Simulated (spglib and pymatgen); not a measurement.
Space group Pnma (No. 62); a = 8.4180 Å, b = 6.2759 Å, c = 11.1039 Å, α = β = γ = 90.00°

```tsv
atom	site	symmetry	x	y	z
Cs	4c	.m.	0.1657	0.2500	0.0910
Cs	4c	.m.	0.0145	0.7500	0.3057
Fe	4c	.m.	0.2368	0.2500	0.4189
O	4c	.m.	0.0420	0.2500	0.4116
O	4c	.m.	0.2029	0.7500	0.0603
O	8d	1	0.3073	0.0355	0.3521
```

Task: Decompose the zone-centre vibrations into irreducible representations and say which are IR or Raman active.

Result: Point group mmm, 28 atoms in the primitive cell, 84 modes. Γ = 13Ag + 8B1g + 13B2g + 8B3g + 8Au + 13B1u + 8B2u + 13B3u. Acoustic: B1u + B2u + B3u. IR active: 12B1u + 7B2u + 12B3u. Raman active: 13Ag + 8B1g + 13B2g + 8B3g. Silent: 8Au. (Labels as in phonopy's character tables, standard setting.)

Structure: Materials Project mp-17443, relaxed with DFT. Analysis: spglib and pymatgen, 0.01 Å.
